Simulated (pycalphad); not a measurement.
CALPHAD calculation (pycalphad, COST 507 light-alloy database (1999)), 1 atm. No gas phase is included, though pure Al would boil below 2727 °C. These are 1990s assessments: newer ones move some temperatures and phases. Amounts are mole fractions of atoms. Diffusion is slow at the low end, where real alloys seldom reach equilibrium.

**Question.** Give the equilibrium state of Al-68.6W (at.%) at 627 °C.

**Answer.** 
```
T = 900.00 K, P = 101325 Pa, N = 1 mol of atoms
G = -42251 J/mol, H = 11791 J/mol, S = 60.05 J/(mol K)  (SER reference)
chemical potentials (J/mol): Al -47944, W -39645
phase             fraction      x(Al)       x(W)
BCC_A2              0.6623     0.0661     0.9339
AL4W                0.3377     0.8000     0.2000
```

**Question.** Give the equilibrium state of Al-68.6W (at.%) at 2727 °C.

**Answer.** liquid, fraction 0.508, with 42.7 W at.%; bcc, fraction 0.492, with 95.3 W at.%.

Database names, with the compositions (at.%) that they take in these runs: AL4W: Al 80 W 20. BCC_A2 is bcc.
